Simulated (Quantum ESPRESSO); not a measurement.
# TaCrB4 with and without spin polarisation, part 2 of 2

Does TaCrB4 keep a moment from a parallel start?

Quantum ESPRESSO 7.5; PBE; plane waves with GBRV 1.5 PBE potentials, no spin-orbit coupling.

So far, absolute magnetization (μB): step 2 (run 1, typed as ferro +) 1.99.

## Step 5: The lowest state again, with its states saved

pw.in

```
&CONTROL
  calculation = 'scf'
  prefix = 'pwscf'
  outdir = './tmp'
  pseudo_dir = './pseudo'
  disk_io = 'low'
/
&SYSTEM
  ibrav = 0
  celldm(1) = 8
  nat = 6
  ntyp = 3
  ecutwfc = 40
  ecutrho = 280
  nbnd = 34
  occupations = 'smearing'
  smearing = 'fd'
  degauss = 0.00999582
  nspin = 2
  starting_magnetization(1) = 0
  starting_magnetization(2) = 0.1786
  starting_magnetization(3) = 0
/
&ELECTRONS
  conv_thr = 1.2d-08
  electron_maxstep = 150
  mixing_beta = 0.3
/
ATOMIC_SPECIES
Ta    180.9479 ta_pbe_v1.uspp.F.UPF
Cr     51.9961 cr_pbe_v1.5.uspp.F.UPF
B      10.8100 b_pbe_v1.4.uspp.F.UPF
CELL_PARAMETERS alat
   0.7248990683252    0.0000000000000    0.0000000000000
  -0.3624495341744    0.6277810083613    0.0000000000000
   0.0000000000000    0.0000000000000    1.4663724344362
ATOMIC_POSITIONS crystal
Ta      0.0000000000    0.0000000000    0.5000000000
Cr      0.0000000000    0.0000000000    0.0000000000
B       0.3333333300    0.6666666700    0.7665540000
B       0.3333333300    0.6666666700    0.2334460000
B       0.6666666700    0.3333333300    0.7665540000
B       0.6666666700    0.3333333300    0.2334460000
K_POINTS automatic
10 10 6 0 0 0
```

Command:

```console
OMP_NUM_THREADS=1 mpirun -n 2 pw.x -nk 2 -in pw.in > pw.out
```

What it wrote:

```text
     [... lines left out ...]
Program PWSCF v.7.5 starts
     [... lines left out ...]
     number of atoms/cell      =            6
     [... lines left out ...]
     number of electrons       =        39.00
     number of Kohn-Sham states=           34
     kinetic-energy cutoff     =      40.0000  Ry
     charge density cutoff     =     280.0000  Ry
     scf convergence threshold =      1.2E-08
     [... lines left out ...]
     24 Sym. Ops., with inversion, found
     [... lines left out ...]
     number of k points=    56  Fermi-Dirac smearing, width (Ry)=  0.0100
     [... lines left out ...]
     iteration # 15     ecut=    40.00 Ry     beta= 0.30
     [... lines left out ...]
     Magnetic moment per site  (integrated on atomic sphere of radius R)
     atom   1 (R=0.236)  charge=  9.5759  magn= -0.0197
     atom   2 (R=0.223)  charge= 11.8282  magn=  1.6237
     atom   3 (R=0.173)  charge=  1.4264  magn= -0.0044
     atom   4 (R=0.173)  charge=  1.4264  magn= -0.0044
     atom   5 (R=0.173)  charge=  1.4264  magn= -0.0044
     atom   6 (R=0.173)  charge=  1.4264  magn= -0.0044
     [... lines left out ...]
     the Fermi energy is    18.1698 ev
!    total energy              =    -343.17867440 Ry
     estimated scf accuracy    <          7.5E-09 Ry
     smearing contrib. (-TS)   =      -0.01176174 Ry
     [... lines left out ...]
     total magnetization       =     1.74 Bohr mag/cell
     absolute magnetization    =     1.99 Bohr mag/cell
     convergence has been achieved in  15 iterations
```

It took 48 s on 2 MPI ranks of Intel Xeon Platinum 8488C (Sapphire Rapids), shared host; peak memory 0.4 GiB; 95 s of CPU time.

Numbers from this step:

```
smearing term TS       : 0.1600 eV
magnetization          : 1.74 μB
absolute magnetization : 1.987 μB
final state            : ferromagnetic
largest moment         : 1.624 μB
```

## Step 6: Löwdin moments

projwfc.x projects the saved states on orthogonalised atomic orbitals of the pseudopotential files.

What it wrote:

```text
[banner, memory and clock lines left out]
Program PROJWFC v.7.5 starts

     [... lines left out ...]
     IMPORTANT: XC functional enforced from input :
     Exchange-correlation= PBE
                           (   1   4   3   4   0   0   0)
     Any further DFT definition will be discarded
     Please, verify this is what you really want

     G-vector sticks info

     Check: negative core charge=   -0.000003

     negative rho (up, down):  5.009E-02 5.160E-02

     Gaussian broadening (read from input): ngauss,degauss=   0    0.010000

     Calling projwave ....

  Problem Sizes
  natomwfc =           39
  nbnd     =           34
  nkstot   =          112
  npwx     =         1476
  nkb      =           75

     Atomic states used for projection
     (read from pseudopotential files):

     state #   1: atom   1 (Ta ), wfc  1 (l=0 m= 1)
     state #   2: atom   1 (Ta ), wfc  2 (l=1 m= 1)
     state #   3: atom   1 (Ta ), wfc  2 (l=1 m= 2)
     state #   4: atom   1 (Ta ), wfc  2 (l=1 m= 3)
     state #   5: atom   1 (Ta ), wfc  3 (l=2 m= 1)
     state #   6: atom   1 (Ta ), wfc  3 (l=2 m= 2)
     state #   7: atom   1 (Ta ), wfc  3 (l=2 m= 3)
     state #   8: atom   1 (Ta ), wfc  3 (l=2 m= 4)
     state #   9: atom   1 (Ta ), wfc  3 (l=2 m= 5)
     state #  10: atom   1 (Ta ), wfc  4 (l=0 m= 1)
     state #  11: atom   1 (Ta ), wfc  5 (l=1 m= 1)
     state #  12: atom   1 (Ta ), wfc  5 (l=1 m= 2)
     state #  13: atom   1 (Ta ), wfc  5 (l=1 m= 3)
     state #  14: atom   2 (Cr ), wfc  1 (l=0 m= 1)
     state #  15: atom   2 (Cr ), wfc  2 (l=1 m= 1)
     state #  16: atom   2 (Cr ), wfc  2 (l=1 m= 2)
     state #  17: atom   2 (Cr ), wfc  2 (l=1 m= 3)
     state #  18: atom   2 (Cr ), wfc  3 (l=0 m= 1)
     state #  19: atom   2 (Cr ), wfc  4 (l=2 m= 1)
     state #  20: atom   2 (Cr ), wfc  4 (l=2 m= 2)
     state #  21: atom   2 (Cr ), wfc  4 (l=2 m= 3)
     state #  22: atom   2 (Cr ), wfc  4 (l=2 m= 4)
     state #  23: atom   2 (Cr ), wfc  4 (l=2 m= 5)
     state #  24: atom   3 (B  ), wfc  1 (l=0 m= 1)
     state #  25: atom   3 (B  ), wfc  2 (l=1 m= 1)
     state #  26: atom   3 (B  ), wfc  2 (l=1 m= 2)
     state #  27: atom   3 (B  ), wfc  2 (l=1 m= 3)
     state #  28: atom   4 (B  ), wfc  1 (l=0 m= 1)
     state #  29: atom   4 (B  ), wfc  2 (l=1 m= 1)
     state #  30: atom   4 (B  ), wfc  2 (l=1 m= 2)
     state #  31: atom   4 (B  ), wfc  2 (l=1 m= 3)
     state #  32: atom   5 (B  ), wfc  1 (l=0 m= 1)
     state #  33: atom   5 (B  ), wfc  2 (l=1 m= 1)
     state #  34: atom   5 (B  ), wfc  2 (l=1 m= 2)
     state #  35: atom   5 (B  ), wfc  2 (l=1 m= 3)
     state #  36: atom   6 (B  ), wfc  1 (l=0 m= 1)
     state #  37: atom   6 (B  ), wfc  2 (l=1 m= 1)
     state #  38: atom   6 (B  ), wfc  2 (l=1 m= 2)
     state #  39: atom   6 (B  ), wfc  2 (l=1 m= 3)

 [... projections of the bands left out ...]

Lowdin Charges:

     Atom #   1: total charge =  12.9473, s =  2.1955, p =  6.8585, d =  3.8932,
                 spin up      =   6.4545, s =  1.0971,
                 spin up      =   6.4545, p =  3.4287, pz=  1.1386, px=  1.1451, py=  1.1451,
                 spin up      =   6.4545, d =  1.9287, dz2=  0.3401, dxz=  0.3900, dyz=  0.3900, dx2-y2=  0.4043, dxy=  0.4043,
                 spin down    =   6.4928, s =  1.0984,
                 spin down    =   6.4928, p =  3.4298, pz=  1.1383, px=  1.1458, py=  1.1458,
                 spin down    =   6.4928, d =  1.9645, dz2=  0.3903, dxz=  0.3856, dyz=  0.3856, dx2-y2=  0.4015, dxy=  0.4015,
                 polarization =  -0.0383, s = -0.0013, p = -0.0011, d = -0.0358,
     Atom #   2: total charge =  12.8906, s =  2.1948, p =  5.9882, d =  4.7077,
                 spin up      =   7.3640, s =  1.1007,
                 spin up      =   7.3640, p =  2.9945, pz=  0.9981, px=  0.9982, py=  0.9982,
                 spin up      =   7.3640, d =  3.2688, dz2=  0.7788, dxz=  0.5208, dyz=  0.5208, dx2-y2=  0.7242, dxy=  0.7242,
                 spin down    =   5.5266, s =  1.0941,
                 spin down    =   5.5266, p =  2.9937, pz=  0.9978, px=  0.9979, py=  0.9979,
                 spin down    =   5.5266, d =  1.4388, dz2=  0.2301, dxz=  0.3306, dyz=  0.3306, dx2-y2=  0.2738, dxy=  0.2738,
                 polarization =   1.8374, s =  0.0066, p =  0.0008, d =  1.8300,
     Atom #   3: total charge =   3.2635, s =  0.6605, p =  2.6030, d =  0.0000,
                 spin up      =   1.6228, s =  0.3277,
                 spin up      =   1.6228, p =  1.2951, pz=  0.4336, px=  0.4308, py=  0.4308,
                 spin up      =   1.6228, d =  0.0000, dz2=  0.0000, dxz=  0.0000, dyz=  0.0000, dx2-y2=  0.0000, dxy=  0.0000,
                 spin down    =   1.6407, s =  0.3329,
                 spin down    =   1.6407, p =  1.3078, pz=  0.4536, px=  0.4271, py=  0.4271,
                 spin down    =   1.6407, d =  0.0000, dz2=  0.0000, dxz=  0.0000, dyz=  0.0000, dx2-y2=  0.0000, dxy=  0.0000,
                 polarization =  -0.0179, s = -0.0052, p = -0.0127, d =  0.0000,
     Atom #   4: total charge =   3.2635, s =  0.6605, p =  2.6030, d =  0.0000,
                 spin up      =   1.6228, s =  0.3277,
                 spin up      =   1.6228, p =  1.2951, pz=  0.4336, px=  0.4308, py=  0.4308,
                 spin up      =   1.6228, d =  0.0000, dz2=  0.0000, dxz=  0.0000, dyz=  0.0000, dx2-y2=  0.0000, dxy=  0.0000,
                 spin down    =   1.6407, s =  0.3329,
                 spin down    =   1.6407, p =  1.3078, pz=  0.4536, px=  0.4271, py=  0.4271,
                 spin down    =   1.6407, d =  0.0000, dz2=  0.0000, dxz=  0.0000, dyz=  0.0000, dx2-y2=  0.0000, dxy=  0.0000,
                 polarization =  -0.0179, s = -0.0052, p = -0.0127, d =  0.0000,
     Atom #   5: total charge =   3.2635, s =  0.6605, p =  2.6030, d =  0.0000,
                 spin up      =   1.6228, s =  0.3277,
                 spin up      =   1.6228, p =  1.2951, pz=  0.4336, px=  0.4308, py=  0.4308,
                 spin up      =   1.6228, d =  0.0000, dz2=  0.0000, dxz=  0.0000, dyz=  0.0000, dx2-y2=  0.0000, dxy=  0.0000,
                 spin down    =   1.6407, s =  0.3329,
                 spin down    =   1.6407, p =  1.3078, pz=  0.4536, px=  0.4271, py=  0.4271,
                 spin down    =   1.6407, d =  0.0000, dz2=  0.0000, dxz=  0.0000, dyz=  0.0000, dx2-y2=  0.0000, dxy=  0.0000,
                 polarization =  -0.0179, s = -0.0052, p = -0.0127, d =  0.0000,
     Atom #   6: total charge =   3.2635, s =  0.6605, p =  2.6030, d =  0.0000,
                 spin up      =   1.6228, s =  0.3277,
                 spin up      =   1.6228, p =  1.2951, pz=  0.4336, px=  0.4308, py=  0.4308,
                 spin up      =   1.6228, d =  0.0000, dz2=  0.0000, dxz=  0.0000, dyz=  0.0000, dx2-y2=  0.0000, dxy=  0.0000,
                 spin down    =   1.6407, s =  0.3329,
                 spin down    =   1.6407, p =  1.3078, pz=  0.4536, px=  0.4271, py=  0.4271,
                 spin down    =   1.6407, d =  0.0000, dz2=  0.0000, dxz=  0.0000, dyz=  0.0000, dx2-y2=  0.0000, dxy=  0.0000,
                 polarization =  -0.0179, s = -0.0052, p = -0.0127, d =  0.0000,
     Spilling Parameter:   0.0028
```

Run time: 2.5 s. Hardware: 2 MPI ranks; peak memory 0.14 GiB.

| atom | moment in the sphere (μB) | Löwdin moment (μB) | Löwdin charge (e) |
| --- | --- | --- | --- |
| Ta1 | -0.020 | -0.038 | 12.947 |
| Cr2 | 1.624 | 1.837 | 12.891 |
| B3 | -0.004 | -0.018 | 3.264 |
| B4 | -0.004 | -0.018 | 3.264 |
| B5 | -0.004 | -0.018 | 3.264 |
| B6 | -0.004 | -0.018 | 3.264 |

## Step 7: Summary of results

```yaml
state_found: ferromagnetic (from ferro +)
largest_site_moment: 1.62 μB
state_without_moments: 102 meV a seeded atom higher
```

What this shows: The largest moment reads 1.62 μB in the sphere and 1.84 μB by Löwdin projection; a site moment hangs on how space is shared out. No opposed start was run, so this says nothing of the order that the crystal takes. Energies are free energies at an electronic temperature of 1580 K, which lowers moments and differences where the moments are itinerant.

[Logs and program files are shortened in this print: banners, set-up blocks, solver, clock and traceback lines can be left out without a mark of their own.]

[Logs are printed without paths, hosts, clocks, repeated set-up lines and the standing remarks that a program may print on its own settings, such as how far it seeks lower states.]

[Hosts, paths, dates, database ids (printed as entryN), source tags and the programs' standing remarks are cut or masked in the printed files.]

[Where a cell is said to come from a database of computed structures, the database is the Materials Project.]
